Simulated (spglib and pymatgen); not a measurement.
**Y5(SiB4)2 structure problem**

Given:

```xyz
30
Lattice="7.2368 0.0000 0.0000 0.0000 7.2368 0.0000 0.0000 0.0000 8.1197" Properties=species:S:1:pos:R:3 pbc="T T T"
Y      4.9276     1.3092     1.8170
Y      2.3092     5.9276     6.3027
Y      5.9276     4.9276     1.8170
Y      1.3092     2.3092     6.3027
Y      2.3092     5.9276     1.8170
Y      4.9276     1.3092     6.3027
Y      1.3092     2.3092     1.8170
Y      5.9276     4.9276     6.3027
Y      0.0000     0.0000     4.0599
Y      3.6184     3.6184     4.0599
Si     0.8305     4.4489     4.0599
Si     6.4063     2.7879     4.0599
Si     2.7879     0.8305     4.0599
Si     4.4489     6.4063     4.0599
B      1.2433     0.2840     0.0000
B      5.9935     6.9528     0.0000
B      6.9528     1.2433     0.0000
B      0.2840     5.9935     0.0000
B      4.8617     3.3344     0.0000
B      2.3751     3.9024     0.0000
B      3.3344     2.3751     0.0000
B      3.9024     4.8617     0.0000
B      0.6580     4.2764     0.0000
B      6.5788     2.9604     0.0000
B      2.9604     0.6580     0.0000
B      4.2764     6.5788     0.0000
B      0.0000     0.0000     1.3056
B      0.0000     0.0000     6.8141
B      3.6184     3.6184     6.8141
B      3.6184     3.6184     1.3056
```

Q: Reduce this cell to its standard setting and name the space group.

A: Tetragonal, point group 4/mmm, Pearson symbol tP30; the primitive cell holds 30 atoms. Sites, in one of the equivalent choices of origin:

Space group P4/mbm (No. 127); a = b = 7.2368 Å, c = 8.1197 Å, α = β = γ = 90.00°

```json
[
 {"atom": "Y", "site": "8k", "symmetry": "..m", "x": "0.1809", "y": "0.3191", "z": "0.2238"},
 {"atom": "Y", "site": "2b", "symmetry": "4/m..", "x": "0.5000", "y": "0.5000", "z": "0.5000"},
 {"atom": "Si", "site": "4h", "symmetry": "m.2m", "x": "0.3852", "y": "0.1148", "z": "0.5000"},
 {"atom": "B", "site": "8i", "symmetry": "m..", "x": "0.1718", "y": "0.0393", "z": "0.0000"},
 {"atom": "B", "site": "4g", "symmetry": "m.2m", "x": "0.4091", "y": "0.0909", "z": "0.0000"},
 {"atom": "B", "site": "4e", "symmetry": "4..", "x": "0.0000", "y": "0.0000", "z": "0.1608"}
]
```

Structure: Materials Project mp-1207750, relaxed with DFT. Analysis: spglib and pymatgen, 0.01 Å.
